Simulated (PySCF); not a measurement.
C₃H₃BO₃, SMILES C=C1OB(O)C1=O.

Geometry optimised at PBE0-D3(BJ)/def2-SVP. The structure was generated by enumeration, and PubChem lists no compound with its InChIKey, so it may never have been made. One conformer was computed; it need not be the lowest.

Two levels are set side by side: PBE/def2-TZVP (PySCF) and HF/def2-TZVP (PySCF). Same geometry, gas phase. Differences are taken from unrounded values.

```tsv
quantity	HF	PBE	PBE minus HF
orbital gap (eV)	11.68	2.44	-9.23
highest occupied level (eV)	-10.23	-5.81	4.42
lowest empty level (eV)	1.45	-3.36	-4.81
dipole moment (D)	0.84	1.00	0.16
mean polarisability (bohr³)	52.5	57.9	5.4
```

PBE's occupied levels lie high since its potential decays too fast outside the molecule; exact exchange lowers them and widens the gap. PBE's more diffuse valence density responds more strongly to a field. Differences between two approximate levels are no errors against the true value.

Rough cost on one machine, each run with all the roots and properties that it gave: HF against PBE about 1/2.
